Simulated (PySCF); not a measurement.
Ge₂H₅, SMILES [GeH3][GeH2] (connectivity only; charge and spin as stated), charge +1, multiplicity 1.

The structure is a stationary point at ωB97X-D3(BJ)/def2-TZVP. The spin state was assumed, not searched. The isomer is the one that the SMILES or the coordinates give; other isomers of the formula were not compared.

These are PBE0/def2-TZVPD run with PySCF values and carry that method's errors.

- total energy: -4156.16401 hartree
- point group: Cs
- highest occupied level: -14.31 eV
- lowest empty level: -9.14 eV
- orbital gap: 5.17 eV
- dipole moment about the centre of nuclear charge: 1.92 D
- mean static polarisability: 56.6 bohr³ (8.39 Å³)
- polarisability, principal values: 44.3, 51.8, 73.7 bohr³
